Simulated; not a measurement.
# Fermi-contact shifts in Li2VP2O8

Wanted: contact shifts and dipolar anisotropies of 7Li, 31P and 17O in paramagnetic Li2VP2O8 at 298 K.

Method: DFT, r2SCAN, plane-wave PAW, default files (PAW set soft_2), collinear spin, scalar-relativistic.

### Step 1. Set-up

Symmetry: Pc, No. 7, monoclinic system. Conventional cell: a = 5.853 Å, b = 4.836 Å, c = 10.036 Å, α = 90.00°, β = 90.58°, γ = 90.00°. Nearest to V lie 6 O at 1.87 to 2.11 Å. Nearest to P lie 4 O at 1.50 to 1.60 Å. Nearest to P lie 4 O at 1.53 to 1.57 Å. Nearest to O lie 1 P at 1.53 Å and 1 V at 1.94 Å. Nearest to O lie 1 P at 1.53 Å and 1 V at 1.98 Å. Nearest to O lie 1 P at 1.57 Å and 1 V at 2.05 Å and 2 Li at 2.19 to 2.33 Å. Farther neighbours and most contacts between anions are not listed.

The cell is a computed entry of the Materials Project; it need not be the form that is stable at ambient conditions. The atoms were relaxed beforehand at this level of theory at fixed cell, with all moments parallel.

### Step 2. Saturated spin state

The hyperfine field is read from the state with all V moments parallel, which stands for the saturated paramagnet.

The input, input.yaml:

```yaml
crystal:
  lattice:
    - [5.8526673, 0.0, 0.0]
    - [0.0, 4.8363710095, 0.0]
    - [-0.1017250616, 0.0, 10.0352881915]
  atoms:
    - { symbol: V, position: [0.7713878786, 0.3023906707, 0.2299213806], spin: 1.0 }
    - { symbol: V, position: [0.7713878786, 0.6976093293, 0.7299213806], spin: 1.0 }
    - { symbol: P, position: [0.2689583082, 0.3054321613, 0.0993230641] }
    - { symbol: P, position: [0.2689583082, 0.6945678387, 0.5993230641] }
    - { symbol: P, position: [0.7664352385, 0.8769010057, 0.4107327644] }
    - { symbol: P, position: [0.7664352385, 0.1230989943, 0.9107327644] }
    - { symbol: O, position: [0.7671449302, 0.5695383088, 0.3742176664] }
    - { symbol: O, position: [0.7671449302, 0.4304616912, 0.8742176664] }
    - { symbol: O, position: [0.771163456, 0.9138699672, 0.5623565071] }
    - { symbol: O, position: [0.771163456, 0.0861300328, 0.0623565071] }
    - { symbol: O, position: [0.9665505276, 1.0377331077, 0.3423864624] }
    - { symbol: O, position: [0.9665505276, -0.0377331077, 0.8423864624] }
    - { symbol: O, position: [0.266400196, 0.4135629302, 0.9584372885] }
    - { symbol: O, position: [0.266400196, 0.5864370698, 0.4584372885] }
    - { symbol: O, position: [0.4851540597, 0.4375565439, 0.1754995296] }
    - { symbol: O, position: [0.4851540597, 0.5624434561, 0.6754995296] }
    - { symbol: O, position: [0.5644572883, 0.9640215172, 0.843606202] }
    - { symbol: O, position: [0.5644572883, 0.0359784828, 0.343606202] }
    - { symbol: O, position: [0.0618924435, 0.4394500843, 0.1791416924] }
    - { symbol: O, position: [0.0618924435, 0.5605499157, 0.6791416924] }
    - { symbol: O, position: [0.2692525061, 0.9963905187, 0.1107563011] }
    - { symbol: O, position: [0.2692525061, 0.0036094813, 0.6107563011] }
    - { symbol: Li, position: [0.2675889198, 0.762127947, 0.2713150544] }
    - { symbol: Li, position: [0.2675889198, 0.237872053, 0.7713150544] }
    - { symbol: Li, position: [0.2734752476, 0.1955417056, 0.4425960871] }
    - { symbol: Li, position: [0.2734752476, 0.8044582944, 0.9425960871] }
magnetization:
  spin_polarized: true
kpoints:
  mp_grid: { grid: [4, 5, 3] }
scf:
  lower_state_search: "off"
  occupations: { method: fermi_dirac, width: 0.02 }
hamiltonian:
  xc: r2scan
output:
  efg:
    contact_densities: true
    quadrupole_moments_barn: { V: -0.052, O: -0.02558, Li: -0.0401 }
  forces: false
  write_density: true
  write_potential: true
  elf: true
  volumetric_format: npy
```

Command:

```console
$ dft run input.yaml --threads 8 --pin off --max-ram 16384MiB --backend cpu --events-out ev --progress --plain --runs-dir out
```

Numbers of over 12 decimals in the logs are rounded to 6 here.

What it wrote:

```text
[a pick of lines, long numbers rounded; other set-up, energy and force rows are left out]
Functional definition: r2SCAN
Crystal: 26 atoms, lattice volume = 284.056 Å³
Basis set: ecut = 500 eV, 7207 PW (Γ), exchange–correlation on 180×144×300 points (64 copies of the dense FFT grid, shifted against one another)
Symmetry: 2 space group operations
Magnetic group: BNS 7.24 (UNI 31), of the structure as read, at distance tolerance 6.6e-5 Å
k-points: 21 of 60 (time reversal used)
Functional: x = r2scan, c = r2scan; τ floored in thin density (d = 2e-4 eV/Å³)
SCF iter   1: F=-18778.496184 eV  HF=-18818.457800 eV  |F-HF|=4.00e1  |Δ(HF+E_count)|=         —  Δρ=6.39e-2 (↑6.39e-2 ↓5.51e-2)  dr2=5.27e1  dr2_τ=8.57e-1  dr2_m=2.95e-1  M=2.000 μB ∫|m|=2.880 μB  β_m=1.00  ethr=3.10e-3  ⟨swp⟩=7.0  Hψ=19866  notcnv=0  defer=158
preconditioner: auto → Kerker (q_TF=auto, 2.464 Å⁻¹)  [metal: Δε(μ)=0.014 eV  Ē_g=15.399 eV  σ=0.020 eV  W_gap=0.17  n_scr=60 (ndim 8)  ℏωp=25.1 eV  f_vac=0.020  D(μ)=7.41/eV (n_scr^D=50)]
SCF iter   2: F=-18805.935798 eV  HF=-18812.716747 eV  |F-HF|=6.78e0  |Δ(HF+E_count)|=    5.74e0  Δρ=3.67e-2 (↑3.67e-2 ↓3.39e-2)  dr2=1.45e1  dr2_τ=1.41e-1  dr2_m=8.95e-2  M=2.000 μB ∫|m|=2.653 μB  β_m=0.30  ethr=3.10e-3  ⟨swp⟩=3.0  Hψ=9155  notcnv=0  defer=764  κ⁻¹=1.0e0(r=1)
SCF iter   3: F=-18809.362881 eV  HF=-18811.553072 eV  |F-HF|=2.19e0  |Δ(HF+E_count)|=    1.16e0  Δρ=2.40e-2 (↑2.40e-2 ↓2.12e-2)  dr2=6.20e0  dr2_τ=6.42e-2  dr2_m=7.95e-2  M=2.000 μB ∫|m|=2.769 μB  β_m=1.00  ethr=3.10e-3  ⟨swp⟩=2.3  Hψ=6920  notcnv=0  defer=764  κ⁻¹=1.0e-1(r=2)
SCF iter   4: F=-18811.279166 eV  HF=-18811.243761 eV  |F-HF|=3.54e-2  |Δ(HF+E_count)|=   3.09e-1  Δρ=1.28e-2 (↑1.28e-2 ↓1.19e-2)  dr2=1.21e0  dr2_τ=3.87e-2  dr2_m=1.54e-2  M=2.000 μB ∫|m|=2.705 μB  β_m=0.30  ethr=3.10e-3  ⟨swp⟩=2.5  Hψ=6425  notcnv=0  defer=764  κ⁻¹=2.6e-3(r=3)
SCF iter   5: F=-18811.391944 eV  HF=-18811.477186 eV  |F-HF|=8.52e-2  |Δ(HF+E_count)|=   2.33e-1  Δρ=6.17e-3 (↑6.17e-3 ↓4.05e-3)  dr2=3.95e-1  dr2_τ=5.61e-3  dr2_m=1.68e-2  M=2.000 μB ∫|m|=2.610 μB  β_m=0.30  ethr=7.85e-4  ⟨swp⟩=4.0  Hψ=8187  notcnv=0  defer=810  κ⁻¹=2.6e-4(r=4)
SCF iter   6: F=-18811.537984 eV  HF=-18811.517815 eV  |F-HF|=2.02e-2  |Δ(HF+E_count)|=   4.06e-2  Δρ=3.23e-3 (↑2.85e-3 ↓3.23e-3)  dr2=1.20e-1  dr2_τ=1.31e-3  dr2_m=8.15e-3  M=2.000 μB ∫|m|=2.622 μB  β_m=1.00  ethr=2.56e-4  ⟨swp⟩=2.5  Hψ=5260  notcnv=0  defer=810  κ⁻¹=1.7e-4(r=5)
SCF iter   7: F=-18811.528516 eV  HF=-18811.553881 eV  |F-HF|=2.54e-2  |Δ(HF+E_count)|=   3.61e-2  Δρ=2.66e-3 (↑2.66e-3 ↓2.57e-3)  dr2=9.29e-2  dr2_τ=1.06e-3  dr2_m=4.13e-4  M=2.000 μB ∫|m|=2.620 μB  β_m=1.00  ethr=7.82e-5  ⟨swp⟩=3.1  Hψ=7532  notcnv=0  defer=810  κ⁻¹=4.7e-5(r=6)
SCF iter   8: F=-18811.572678 eV  HF=-18811.560128 eV  |F-HF|=1.26e-2  |Δ(HF+E_count)|=   6.25e-3  Δρ=1.05e-3 (↑1.04e-3 ↓1.05e-3)  dr2=1.43e-2  dr2_τ=4.21e-4  dr2_m=4.26e-4  M=2.000 μB ∫|m|=2.583 μB  β_m=0.30  ethr=6.04e-5  ⟨swp⟩=3.0  Hψ=7783  notcnv=0  defer=810  κ⁻¹=1.1e-5(r=7)
SCF iter   9: F=-18811.576421 eV  HF=-18811.566962 eV  |F-HF|=9.46e-3  |Δ(HF+E_count)|=   6.83e-3  Δρ=8.67e-4 (↑7.85e-4 ↓8.67e-4)  dr2=6.06e-3  dr2_τ=1.50e-4  dr2_m=3.70e-4  M=2.000 μB ∫|m|=2.578 μB  β_m=0.30  ethr=9.27e-6  ⟨swp⟩=2.9  Hψ=6317  notcnv=0  defer=810  κ⁻¹=3.6e-6(r=8)
SCF iter  10: F=-18811.576589 eV  HF=-18811.573173 eV  |F-HF|=3.42e-3  |Δ(HF+E_count)|=   6.21e-3  Δρ=9.56e-4 (↑9.56e-4 ↓6.03e-4)  dr2=4.64e-3  dr2_τ=9.27e-5  dr2_m=5.02e-4  M=2.000 μB ∫|m|=2.565 μB  β_m=0.30  ethr=3.94e-6  ⟨swp⟩=2.3  Hψ=7299  notcnv=0  defer=810  κ⁻¹=3.0e-5(r=8)
[...]
SCF iter  15: F=-18811.580231 eV  HF=-18811.579748 eV  |F-HF|=4.84e-4  |Δ(HF+E_count)|=   4.94e-4  Δρ=5.91e-4 (↑5.91e-4 ↓1.61e-4)  dr2=2.72e-4  dr2_τ=1.08e-5  dr2_m=2.95e-4  M=2.000 μB ∫|m|=2.547 μB  β_m=1.20  ethr=4.13e-8  ⟨swp⟩=2.1  Hψ=6662  notcnv=0  defer=810
SCF iter  16: F=-18811.580651 eV  HF=-18811.580158 eV  |F-HF|=4.93e-4  |Δ(HF+E_count)|=   4.10e-4  Δρ=5.20e-4 (↑5.20e-4 ↓2.09e-4)  dr2=4.76e-4  dr2_τ=1.06e-5  dr2_m=6.73e-5  M=2.000 μB ∫|m|=2.541 μB  β_m=1.20  ethr=4.13e-8  ⟨swp⟩=2.2  Hψ=6878  notcnv=0  defer=810  κ⁻¹=1.0e0(r=1)
preconditioner: auto → Resta (q_TF=auto, 2.464 Å⁻¹)  ε∞=3.6  [insulator: Δε(μ)=0.553 eV  Ē_g=15.433 eV  σ=0.020 eV  W_gap=1.00  n_scr=60 (ndim 8)  ℏωp=25.1 eV  f_vac=0.084  D(μ)=0.00/eV (n_scr^D=0)  ε∞_Penn≈3.6]
SCF iter  17: F=-18811.580808 eV  HF=-18811.580312 eV  |F-HF|=4.96e-4  |Δ(HF+E_count)|=   1.54e-4  Δρ=4.90e-4 (↑4.90e-4 ↓2.37e-4)  dr2=4.64e-4  dr2_τ=9.05e-6  dr2_m=4.38e-5  M=2.000 μB ∫|m|=2.540 μB  β_m=1.20  ethr=4.13e-8  ⟨swp⟩=2.3  Hψ=6590  notcnv=0  defer=810  κ⁻¹=2.4e-2(r=2)
SCF iter  18: F=-18811.581403 eV  HF=-18811.581134 eV  |F-HF|=2.68e-4  |Δ(HF+E_count)|=   8.22e-4  Δρ=2.72e-4 (↑2.72e-4 ↓1.92e-4)  dr2=1.72e-4  dr2_τ=3.51e-6  dr2_m=4.86e-6  M=2.000 μB ∫|m|=2.534 μB  β_m=1.20  ethr=4.13e-8  ⟨swp⟩=2.8  Hψ=7674  notcnv=0  defer=810  κ⁻¹=1.0e-2(r=3)
SCF iter  19: F=-18811.581651 eV  HF=-18811.581605 eV  |F-HF|=4.65e-5  |Δ(HF+E_count)|=   4.70e-4  Δρ=1.14e-4 (↑1.14e-4 ↓6.01e-5)  dr2=2.05e-5  dr2_τ=7.56e-7  dr2_m=3.83e-6  M=2.000 μB ∫|m|=2.530 μB  β_m=1.20  ethr=4.13e-8  ⟨swp⟩=2.4  Hψ=6904  notcnv=0  defer=810  κ⁻¹=2.6e-3(r=4)
[...]
atom   8  O  V_zz =   +10.222625   η = 0.1214   by run symmetry: allowed   C_q = -6.3229 MHz
            electrostatic potential = -620.078334 V   contact ρ = 2151.031908 e/Å³   contact ρ_s (e/Å³): all electrons +0.012375, valence +0.044645
  atom   9  O  V_zz =   +10.201551   η = 0.1004   by run symmetry: allowed   C_q = -6.3099 MHz
            electrostatic potential = -620.032189 V   contact ρ = 2151.158922 e/Å³   contact ρ_s (e/Å³): all electrons +0.003709, valence +0.021079
  atom  10  O  V_zz =   +10.201551   η = 0.1004   by run symmetry: allowed   C_q = -6.3099 MHz
            electrostatic potential = -620.032189 V   contact ρ = 2151.158922 e/Å³   contact ρ_s (e/Å³): all electrons +0.003709, valence +0.021079
  atom  11  O  V_zz =    +7.036977   η = 0.9980   by run symmetry: allowed   C_q = -4.3525 MHz
            electrostatic potential = -619.801004 V   contact ρ = 2151.968109 e/Å³   contact ρ_s (e/Å³): all electrons -0.005295, valence -0.026515
  atom  12  O  V_zz =    +7.036977   η = 0.9980   by run symmetry: allowed   C_q = -4.3525 MHz
            electrostatic potential = -619.801004 V   contact ρ = 2151.968109 e/Å³   contact ρ_s (e/Å³): all electrons -0.005295, valence -0.026515
  atom  13  O  V_zz =    +8.181732   η = 0.1371   by run symmetry: allowed   C_q = -5.0606 MHz
            electrostatic potential = -620.850971 V   contact ρ = 2151.296111 e/Å³   contact ρ_s (e/Å³): all electrons -0.007021, valence -0.026388
  atom  14  O  V_zz =    +8.181732   η = 0.1371   by run symmetry: allowed   C_q = -5.0606 MHz
            electrostatic potential = -620.850971 V   contact ρ = 2151.296111 e/Å³   contact ρ_s (e/Å³): all electrons -0.007021, valence -0.026388
  atom  15  O  V_zz =    +9.437273   η = 0.3756   by run symmetry: allowed   C_q = -5.8372 MHz
            electrostatic potential = -619.615004 V   contact ρ = 2151.581596 e/Å³   contact ρ_s (e/Å³): all electrons -0.085068, valence -0.157608
  atom  16  O  V_zz =    +9.437273   η = 0.3756   by run symmetry: allowed   C_q = -5.8372 MHz
            electrostatic potential = -619.615004 V   contact ρ = 2151.581596 e/Å³   contact ρ_s (e/Å³): all electrons -0.085068, valence -0.157608
  atom  17  O  V_zz =    -7.345503   η = 0.9377   by run symmetry: allowed   C_q = +4.5434 MHz
            electrostatic potential = -619.956076 V   contact ρ = 2151.861423 e/Å³   contact ρ_s (e/Å³): all electrons +0.004435, valence -0.000455
  atom  18  O  V_zz =    -7.345503   η = 0.9377   by run symmetry: allowed   C_q = +4.5434 MHz
            electrostatic potential = -619.956076 V   contact ρ = 2151.861423 e/Å³   contact ρ_s (e/Å³): all electrons +0.004435, valence -0.000455
  atom  19  O  V_zz =    +9.515902   η = 0.3429   by run symmetry: allowed   C_q = -5.8858 MHz
            electrostatic potential = -619.674037 V   contact ρ = 2151.455137 e/Å³   contact ρ_s (e/Å³): all electrons -0.053298, valence -0.104462
  atom  20  O  V_zz =    +9.515902   η = 0.3429   by run symmetry: allowed   C_q = -5.8858 MHz
            electrostatic potential = -619.674037 V   contact ρ = 2151.455137 e/Å³   contact ρ_s (e/Å³): all electrons -0.053298, valence -0.104462
  atom  21  O  V_zz =    +8.358011   η = 0.1718   by run symmetry: allowed   C_q = -5.1696 MHz
            electrostatic potential = -620.994514 V   contact ρ = 2151.238205 e/Å³   contact ρ_s (e/Å³): all electrons -0.002632, valence -0.010597
  atom  22  O  V_zz =    +8.358011   η = 0.1718   by run symmetry: allowed   C_q = -5.1696 MHz
            electrostatic potential = -620.994514 V   contact ρ = 2151.238205 e/Å³   contact ρ_s (e/Å³): all electrons -0.002632, valence -0.010597
  atom  23  Li V_zz =    -0.217771   η = 0.5861   by run symmetry: allowed   C_q = +0.2112 MHz
            electrostatic potential = -169.064639 V   contact ρ = 93.953273 e/Å³   contact ρ_s (e/Å³): all electrons +0.001795, valence +0.001678
  atom  24  Li V_zz =    -0.217771   η = 0.5861   by run symmetry: allowed   C_q = +0.2112 MHz
            electrostatic potential = -169.064639 V   contact ρ = 93.953273 e/Å³   contact ρ_s (e/Å³): all electrons +0.001795, valence +0.001678
  atom  25  Li V_zz =    -0.138019   η = 0.4717   by run symmetry: allowed   C_q = +0.1338 MHz
            electrostatic potential = -169.329859 V   contact ρ = 94.067169 e/Å³   contact ρ_s (e/Å³): all electrons +0.001008, valence +0.000923
  atom  26  Li V_zz =    -0.138019   η = 0.4717   by run symmetry: allowed   C_q = +0.1338 MHz
            electrostatic potential = -169.329859 V   contact ρ = 94.067169 e/Å³   contact ρ_s (e/Å³): all electrons +0.001008, valence +0.000923
--- Band table (eV; the first three rows and the last of 42) ---
  k-point 0 ↑: bands = ["-63.5343", "-63.5343", "-40.0179", "-40.0177", "-39.8455", "-39.8453", "-36.3029", "-36.3029", "-36.1669", "-36.1668", "-36.1604", "-36.1601", "-17.7823", "-17.5909", "-17.2988", "-17.1740", "-15.2942", "-15.2863", "-15.1162", "-15.0146", "-14.9904", "-14.9782", "-14.8346", "-14.8181", "-14.8168", "-14.7985", "-14.4567", "-14.4484", "-4.6196", "-4.2007", "-3.8808", "-3.7724", "-2.4267", "-2.1 [...]
  k-point 1 ↑: bands = ["-63.5343", "-63.5343", "-40.0179", "-40.0178", "-39.8454", "-39.8453", "-36.3029", "-36.3029", "-36.1669", "-36.1668", "-36.1603", "-36.1602", "-17.7446", "-17.6530", "-17.2532", "-17.1950", "-15.2903", "-15.2867", "-15.0880", "-15.0209", "-15.0078", "-14.9969", "-14.8291", "-14.8198", "-14.8107", "-14.8002", "-14.4538", "-14.4497", "-4.5216", "-4.3124", "-3.8569", "-3.8045", "-2.3077", "-2.1 [...]
  k-point 2 ↑: bands = ["-63.5343", "-63.5343", "-40.0178", "-40.0177", "-39.8455", "-39.8453", "-36.3029", "-36.3029", "-36.1670", "-36.1670", "-36.1603", "-36.1601", "-17.7397", "-17.5734", "-17.2874", "-17.1654", "-15.3694", "-15.2724", "-15.1372", "-15.0045", "-14.9921", "-14.9839", "-14.8403", "-14.8361", "-14.8233", "-14.8085", "-14.4744", "-14.4595", "-4.5234", "-4.2301", "-3.9493", "-3.7361", "-2.3567", "-2.1 [...]
  k-point 20 ↓: bands = ["-62.2765", "-62.2765", "-40.0173", "-40.0172", "-39.8453", "-39.8452", "-35.6878", "-35.6878", "-34.6018", "-34.6018", "-34.4693", "-34.4693", "-17.5567", "-17.5390", "-17.2310", "-17.2179", "-15.5547", "-15.4546", "-15.1402", "-15.0457", "-14.9536", "-14.9500", "-14.9439", "-14.9303", "-14.8090", "-14.7938", "-14.5129", "-14.4943", "-4.1036", "-3.9788", "-3.9327", "-3.9251", "-2.0354", "-2. [...]
[key lines of the parts left out:]
SCF converged after 24 iterations
Magnetization: 2.0000 μB (78.0000 up, 76.0000 down)
Free energy (F): -18811.581781 eV
Fermi energy:    5.379620 eV
```

The job ended after 2 min (8 threads of Arm Neoverse V1, shared host; peak memory 2.7 GiB; 16 min of CPU time).

The cell holds 2.00 μB on 2 V, so S = 0.50. The contact field is B = (2μ₀/3) μB ρ_s, 7.769 T for 1 e/Å³, and A_iso = γB/(2πS) sums over all ions. The valence part leaves out the polarisation of the shells that the files keep in the core (H has none; for Li and Na most or all inner electrons count as valence):

```tsv
site	atom	atoms in cell	links to V	field (T)	valence part (T)	A_iso (MHz)
Li(1)	23	2	4 V through links of 128 to 129° (4)	0.0139	0.0130	0.462
Li(2)	25	2	2 V through links of 119° (2)	0.00783	0.00717	0.259
P(1)	3	2	2 V through links of 133 to 134° (2)	0.503	0.476	17.4
P(2)	5	2	3 V through links of 96 to 98° (2) and 141 to 146° (2)	0.581	0.547	20.0
O(1)	7	2	bonded to 1 V at 1.94 Å	0.0961	0.347	-1.11
O(2)	9	2	bonded to 1 V at 1.98 Å	0.0288	0.164	-0.333
O(3)	11	2	bonded to 1 V at 2.05 Å	-0.0411	-0.206	0.475
O(4)	13	2	no V within 3.2 Å	-0.0545	-0.205	0.630
O(5)	15	2	bonded to 1 V at 1.87 Å	-0.661	-1.22	7.63
O(6)	17	2	bonded to 1 V at 2.11 Å	0.0345	-0.00354	-0.398
O(7)	19	2	bonded to 1 V at 1.90 Å	-0.414	-0.812	4.78
O(8)	21	2	no V within 3.2 Å	-0.0205	-0.0823	0.236
```

Spin density in the bc plane at fractional x = 0.266, with atoms of P and O and Li within 0.2 Å of it.

Values in units of 1e-2 e/Å³, 24 rows by 14 columns, each cell a mean:
```
 0.0  0.0  0.0  0.0 -0.2 -0.7 -1.4 -0.6 -0.1  0.0  0.0  0.0  0.0  0.0
 0.0  0.0  0.0 -0.1 -0.4 -1.1 -0.5 -0.1  0.0  0.0  0.0  0.0  0.0  0.0
 0.0  0.0  0.0  0.0 -0.1 -0.2 -0.1  0.0  0.0  0.0  0.0  0.0  0.0  0.0
 0.0  0.0  0.0  0.0  0.0  0.0  0.0  0.0  0.0  0.0  0.0  0.0  0.0  0.0
 0.0  0.0  0.0  0.0  0.0  0.0  0.0  0.0  0.0  0.0  0.0  0.0  0.0  0.0
 0.0  0.0  0.0  0.0  0.0  0.0  0.0  0.0  0.0  0.0  0.0  0.0  0.0  0.0
 0.0  0.0  0.0  0.0  0.0  0.0  0.0  0.0  0.0  0.0  0.0  0.0  0.0  0.0
-0.1  0.0  0.0  0.0  0.0  0.0  0.0 -0.1 -0.1  0.0  0.1  0.0  0.0 -0.1
-0.5 -0.1  0.0  0.0  0.0  0.0  0.0 -0.1 -0.1  0.0  0.0  0.0  0.0 -0.3
-0.5 -0.1  0.0  0.0  0.0  0.0  0.0  0.0  0.0  0.0  0.0  0.0  0.0  0.0
-0.2 -0.1  0.0  0.0  0.0  0.0  0.0  0.1  0.0  0.0  0.0  0.0  0.0  0.0
 0.0  0.0  0.0  0.0  0.0  0.0 -0.1 -0.4 -0.4  0.0  0.0  0.0  0.0  0.0
 0.0  0.0  0.0  0.0  0.0  0.0 -0.2 -0.9 -1.2 -0.4 -0.1  0.0  0.0  0.0
 0.0  0.0  0.0  0.0  0.0  0.0  0.0 -0.2 -0.9 -0.8 -0.2  0.0  0.0  0.0
 0.0  0.0  0.0  0.0  0.0  0.0  0.0  0.0 -0.1 -0.2 -0.1  0.0  0.0  0.0
 0.0  0.0  0.0  0.0  0.0  0.0  0.0  0.0  0.0  0.0  0.0  0.0  0.0  0.0
 0.0  0.0  0.0  0.0  0.0  0.0  0.0  0.0  0.0  0.0  0.0  0.0  0.0  0.0
 0.0  0.0  0.0  0.0  0.0  0.0  0.0  0.0  0.0  0.0  0.0  0.0  0.0  0.0
 0.0  0.0  0.0  0.0  0.0  0.0  0.0  0.0  0.0  0.0  0.0  0.0  0.0  0.0
-0.1  0.0  0.0  0.1  0.1  0.0 -0.1  0.0  0.0  0.0  0.0  0.0  0.0 -0.1
-0.5 -0.1  0.0  0.0  0.0  0.0 -0.1 -0.1  0.0  0.0  0.0  0.0  0.0 -0.2
-0.3  0.0  0.0  0.0  0.0  0.0  0.1  0.0  0.0  0.0  0.0  0.0  0.0 -0.3
-0.1  0.0  0.0  0.0  0.0  0.0  0.1  0.1  0.0  0.0  0.0  0.0  0.0 -0.1
 0.0  0.0  0.0  0.0  0.0 -0.2 -0.5 -0.2  0.0  0.0  0.0  0.0  0.0  0.0
```
Columns run along b (4.8 Å), rows up along c (10.0 Å). Atoms in or near the plane, at fractional coordinates: P at (0.31, 0.10), P at (0.69, 0.60), O at (0.41, 0.96), O at (0.59, 0.46), O at (0.00, 0.11), O at (0.00, 0.61), Li at (0.76, 0.27), Li at (0.24, 0.77), Li at (0.20, 0.44), Li at (0.80, 0.94).

(Part 1 of 2 ends here.)

[Logs are printed without paths, hosts, clocks, repeated set-up lines and the standing remarks that a program may print on its own settings, such as how far it seeks lower states.]

[Hosts, paths, dates, database ids (printed as entryN), source tags and the programs' standing remarks are cut or masked in the printed files.]
